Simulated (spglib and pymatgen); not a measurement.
YHo3 in P6₃/mmc

```cif
data_Ho6Y2
_chemical_formula_sum 'Y2 Ho6'
_space_group_name_H-M_alt 'P63/mmc'
_space_group_IT_number 194
_space_group_name_Hall '-P 6c 2c'
_cell_length_a 7.26216
_cell_length_b 7.26216
_cell_length_c 5.57794
_cell_angle_alpha 90.000
_cell_angle_beta 90.000
_cell_angle_gamma 120.000
loop_
_atom_site_label
_atom_site_type_symbol
_atom_site_symmetry_multiplicity
_atom_site_Wyckoff_symbol
_atom_site_fract_x
_atom_site_fract_y
_atom_site_fract_z
_atom_site_occupancy
Y1 Y 2 d 0.66667 0.33333 0.25000 1
Ho1 Ho 6 h 0.16577 0.33155 0.25000 1
```

Task: What layers does a cut along (110) meet, and what is the surface unit cell?

Result: Surface mesh 5.578 Å × 12.578 Å, angle 90.0°, area 70.16 Å². The stacking repeats (up to a lateral shift) every 3.631 Å. Layers (atoms within 0.1 Å grouped), per mesh:

| layer | height (Å) | atoms | gap to next (Å) |
|---|---|---|---|
| 1 | 0.00 | Ho2 Y2 | 1.82 |
| 2 | 1.82 | Ho4 | 1.82 |

Structure: Materials Project mp-1187851, relaxed with DFT. Analysis: spglib and pymatgen, 0.01 Å.
